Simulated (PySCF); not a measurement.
C2H3BO3. Atoms are numbered in the order given.

```xyz
9

O     -1.3133     1.6150     0.0000
C     -0.4240     0.8037     0.0000
C      1.1218     0.9379     0.0000
O      1.2767    -0.5157     0.0000
B     -0.0731    -0.7878     0.0000
O     -0.6313    -2.0121     0.0000
H      1.5599     1.3900     0.9047
H      1.5599     1.3900    -0.9047
H     -1.5987    -1.9891     0.0000
```

Coordinates come from a TPSSh-D3(BJ)/def2-SVP optimisation. This is a generated structure with no PubChem entry under its InChIKey; it may be hypothetical. One conformer was computed; it need not be the lowest.

These are KT2/pcSseg-1 in PySCF values and carry that method's errors.

GIAO shieldings, no solvent; atoms alike by connectivity are averaged. δ = σ(ref) − σ: ¹⁷O against H2O (σ = 330.4 ppm); ¹³C against TMS (σ = 185.1 ppm); ¹¹B against BF3 (σ = 89.8 ppm); ¹H against TMS (σ = 31.47 ppm), references at their B3LYP-D3(BJ)/def2-TZVP geometries, non-relativistic.

Computed chemical shifts:
```csv
nucleus,atoms,count,δ (ppm)
¹⁷O,O1,1,746.3
¹⁷O,O4,1,203.8
¹⁷O,O6,1,117.0
¹³C,C2,1,219.8
¹³C,C3,1,88.5
¹¹B,B5,1,15.5
¹H,"H7, H8",2,4.88
¹H,H9,1,4.12
```
